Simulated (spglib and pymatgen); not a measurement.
```cif
data_Rh4Si4Y2
_chemical_formula_sum 'Y2 Si4 Rh4'
_space_group_name_H-M_alt 'I4/mmm'
_space_group_IT_number 139
_space_group_name_Hall '-I 4 2'
_cell_length_a 4.04126
_cell_length_b 4.04126
_cell_length_c 9.95830
_cell_angle_alpha 90.000
_cell_angle_beta 90.000
_cell_angle_gamma 90.000
loop_
_atom_site_label
_atom_site_type_symbol
_atom_site_symmetry_multiplicity
_atom_site_Wyckoff_symbol
_atom_site_fract_x
_atom_site_fract_y
_atom_site_fract_z
_atom_site_occupancy
Y1 Y 2 a 0.00000 0.00000 0.00000 1
Si1 Si 4 e 0.00000 0.00000 0.37763 1
Rh1 Rh 4 d 0.00000 0.50000 0.25000 1
```

### Question
What layers does a cut along (101) meet, and what is the surface unit cell?

### Answer
Surface mesh 4.041 Å × 5.741 Å, angle 110.6°, area 21.72 Å². The stacking repeats (up to a lateral shift) every 3.745 Å. Layers (atoms within 0.1 Å grouped), per mesh:

| layer | height (Å) | atoms | gap to next (Å) |
|---|---|---|---|
| 1 | 0.00 | Rh | 0.48 |
| 2 | 0.48 | Si | 0.92 |
| 3 | 1.39 | Si | 0.48 |
| 4 | 1.87 | Rh | 0.94 |
| 5 | 2.81 | Y | 0.94 |

Structure: Materials Project mp-3441, relaxed with DFT. By spglib and pymatgen, symprec 0.01 Å.
